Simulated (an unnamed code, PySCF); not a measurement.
Process, species as SMILES: COB(F)F [difluoro(methoxy)borane] -> F[B]F + C[O] (the B-O bond at the site shown breaks; other sites are not compared here)
Geometries: B3LYP-D3(BJ)/def2-TZVP minima from the unnamed code, one conformer each, not searched for the lowest. Frequencies are from the unnamed code or PySCF.
Geometry of the first species:
SMILES: O(B(F)F)C
```xyz
8

B      0.5203     0.0419    -0.1057
F      0.6107    -1.2756    -0.2944
F      1.6246     0.7613    -0.2492
O     -0.6252     0.6558     0.2181
C     -1.8617    -0.0378     0.3927
H     -2.2224     0.1546     1.4024
H     -2.5803     0.3556    -0.3254
H     -1.7443    -1.1109     0.2434
```
Charge 0, spin multiplicity 1.

Property: bond dissociation energy (enthalpy at 298 K, with B3LYP-D3(BJ) rigid-rotor harmonic-oscillator terms), in eV. Cores are frozen in the correlated levels unless marked. Open shells are spin-unrestricted. Spin-orbit coupling is left out. No relativistic terms. CBS(X,Y): correlation extrapolated as X^-3; Hartree-Fock from the larger set. The bracket is a focal-point correction in the basis named.

Level to compare with: RI-MP2/CBS(cc-pVTZ,cc-pVQZ)+[CCSD(T)-MP2]/cc-pVTZ (unnamed code), 6.09 eV. It is a level with limits of its own, and the differences hold the functionals' basis error too.

Question: Rank these functionals by how close they come to RI-MP2/CBS(cc-pVTZ,cc-pVQZ)+[CCSD(T)-MP2]/cc-pVTZ, closest first: LC-wPBE/def2-TZVPD (unnamed code); r2SCANh/def2-TZVPD (unnamed code); TPSSh/def2-TZVPD (PySCF).

Answer: LC-wPBE/def2-TZVPD (range-separated hybrid, 5.74 eV, difference -0.35), r2SCANh/def2-TZVPD (hybrid meta-GGA, 5.60 eV, difference -0.49), TPSSh/def2-TZVPD (hybrid meta-GGA, 5.51 eV, difference -0.58)
